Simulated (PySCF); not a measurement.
Gas-phase reaction: 2 GeO + 3 Cl2 → 2 GeCl3 + 2 O

Computed with PySCF and rigid-rotor harmonic-oscillator thermochemistry at 1 bar. † marks an energy on the PBE0/def2-TZVP geometry and frequencies; other levels use their own. MP2 and CCSD(T) freeze the core. 6-31G* has spherical d functions here. Open shells (unrestricted): GeCl3 (multiplicity 2), O (multiplicity 3, electronic degeneracy 9); the rest are closed-shell singlets. Spin-orbit splitting is ignored; it lowers the true energy and changes the entropy of O. B3LYP is the form with VWN-RPA correlation. Ge: all electrons, no relativistic terms. GeCl3: computed as isolated molecules; such fragments, hydroxides, amides, oligomers or adducts are transient or little studied in the gas. MP2 isn't extrapolated to the basis-set limit; its ΔH°(298 K) is -15.7 kJ in def2-SVP and 67.0 kJ in def2-TZVPP. CCSD(T) isn't extrapolated to the basis-set limit. The harmonic model lacks anharmonicity and excited electronic states, which grow with temperature; levels with a mode under 35 cm⁻¹ are left out. Warning, large T1 diagnostic: GeO (CCSD(T)/def2-SVP†).

| level | ΔE electronic, kJ | ΔH°(298 K), kJ | ΔS°(298 K), J/K | ΔG°(2500 K), kJ |
|---|---|---|---|---|
| B3LYP/6-31G* | 7 | 7 | -117 | 220 |
| BLYP/def2-TZVP† | 185 | 184 | -120 | 404 |
| CCSD(T)/def2-SVP† | -48 | -48 | -120 | 172 |
| M06-2X/def2-TZVP† | -46 | -47 | -120 | 173 |
| MP2/def2-TZVPP† | 67 | 67 | -120 | 287 |
| PBE/def2-SVP | 78 | 79 | -117 | 294 |
| PBE/def2-TZVP† | 139 | 139 | -120 | 359 |
| PBE0/def2-QZVP† | 0 | 0 | -120 | 220 |
| PBE0/def2-SVP† | -91 | -91 | -120 | 128 |
| LDA/def2-TZVP† | 241 | 241 | -120 | 460 |
| ωB97X-V/def2-TZVP† | 9 | 9 | -120 | 228 |
ΔH° is lowest at PBE0/def2-SVP† and highest at LDA/def2-TZVP†. No reference value is set beside these.
